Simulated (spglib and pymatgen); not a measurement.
## LiYb(WO$_{4}$)$_{2}$ structure problem

Space group P2/c (No. 13); a = 5.3623 Å, b = 5.8807 Å, c = 10.7136 Å, α = 90.00°, β = 111.95°, γ = 90.00°

```
atom  site  symmetry       x       y       z
----  ----  --------  ------  ------  ------
Li      2f         2  0.5000  0.4008  0.2500
Yb      2e         2  0.0000  0.6944  0.2500
W       4g         1  0.7340  0.1804  0.0060
O       4g         1  0.6401  0.1154  0.5952
O       4g         1  0.1091  0.0699  0.0993
O       4g         1  0.2378  0.6169  0.1159
O       4g         1  0.2662  0.3664  0.3603
```

Question: Treat the ions as point charges Li +1, Yb +3, W +6, O -2: what are the Madelung potentials and the lattice sum per formula unit?

Answer: Ewald energy -616.12 eV per LiYb(WO4)2 (-59446 kJ/mol). Potentials: Li (2f) -20.08 V, Yb (2e) -31.19 V, W (4g) -58.75 V, O (4g at 0.640, 0.115, 0.595) 29.49 V, O (4g at 0.109, 0.070, 0.099) 24.72 V, O (4g at 0.238, 0.617, 0.116) 24.91 V, O (4g at 0.266, 0.366, 0.360) 24.28 V (zero of potential: the cell average). This is the point-charge term alone, without repulsion, polarisation or covalency.

The structure is the DFT-relaxed one (GGA, GGA+U or r2SCAN) of Materials Project entry mp-19104. (spglib and pymatgen; tolerance 0.01 Å.)
